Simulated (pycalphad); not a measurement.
Source of the numbers: pycalphad with the COST 507 light-alloy database (1999); pressure 1 atm. These are 1990s assessments: newer ones move some temperatures and phases. Phase fractions are per mole of atoms. Kinetics are ignored, which matters at the lower temperatures.

Question: Give the equilibrium state of Ti-48.83Mo (wt.%) at 2002 °C.

Answer: liquid, fraction 0.991, with 48.7 Mo wt.%; bcc, fraction 0.009, with 62.1 Mo wt.%.

Question: Give the equilibrium state of Ti-48.83Mo (wt.%) at 352 °C.

Answer: bcc, fraction 0.657, with 65.8 Mo wt.%; hcp, fraction 0.343, with 0.28 Mo wt.%.
